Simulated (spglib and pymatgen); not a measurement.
## LuHO2: one structure

The cell below is in an arbitrary setting: basis, origin, orientation and order of atoms are not standard.

```
CELL_PARAMETERS angstrom
      3.35851     4.72909     0.00000
      3.35851     0.00000     0.00000
      0.00000     0.00000    -5.30650
ATOMIC_POSITIONS crystal
  H  0.66318 0.01269 0.38992
  H  0.28782 0.88805 0.88992
  Lu 0.19695 0.97892 0.36750
  Lu 0.75405 0.92182 0.86750
  O  0.95999 0.71588 0.22551
  O  0.46033 0.71554 0.00081
  O  0.99101 0.18486 0.72551
  O  0.49067 0.18520 0.50081
```

### Question
Reduce this cell to its standard setting and name the space group.

### Answer
Orthorhombic, point group mm2, Pearson symbol oP8; the primitive cell holds 8 atoms. Sites, in one of the equivalent choices of origin:

Space group Pmn2₁ (No. 31); a = 3.359 Å, b = 4.729 Å, c = 5.306 Å, α = β = γ = 90.00°

| atom | site | symmetry | x | y | z |
|---|---|---|---|---|---|
| Lu | 2a | m.. | 0.5000 | 0.2785 | 0.4841 |
| H | 2a | m.. | 0.0000 | 0.8123 | 0.4617 |
| O | 2a | m.. | 0.0000 | 0.9848 | 0.3508 |
| O | 2a | m.. | 0.5000 | 0.4845 | 0.1261 |

The structure is the DFT-relaxed one (GGA, GGA+U or r2SCAN) of Materials Project entry mp-753947. Worked out with spglib and pymatgen to 0.01 Å.
